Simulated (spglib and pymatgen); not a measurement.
```cif
data_Er2I6
_chemical_formula_sum 'Er2 I6'
_space_group_name_H-M_alt 'P63/mmc'
_space_group_IT_number 194
_space_group_name_Hall '-P 6c 2c'
_cell_length_a 11.03402
_cell_length_b 11.03402
_cell_length_c 3.95654
_cell_angle_alpha 90.000
_cell_angle_beta 90.000
_cell_angle_gamma 120.000
loop_
_atom_site_label
_atom_site_type_symbol
_atom_site_symmetry_multiplicity
_atom_site_Wyckoff_symbol
_atom_site_fract_x
_atom_site_fract_y
_atom_site_fract_z
_atom_site_occupancy
Er1 Er 2 d 0.66667 0.33333 0.25000 1
I1 I 6 h 0.21346 0.42693 0.25000 1
```

Task: Do the factor-group analysis of the Γ-point phonons.

Result: Point group 6/mmm, 8 atoms in the primitive cell, 24 modes. Γ = A1g + A2g + 2B1g + E1g + 3E2g + 2A2u + B1u + B2u + 3E1u + E2u. Acoustic: A2u + E1u. IR active: A2u + 2E1u. Raman active: A1g + E1g + 3E2g. Silent: A2g + 2B1g + B1u + B2u + E2u. (Labels as in phonopy's character tables, standard setting.)

Coordinates from mp-866003 of the Materials Project (computed, not measured). By spglib and pymatgen, symprec 0.01 Å.
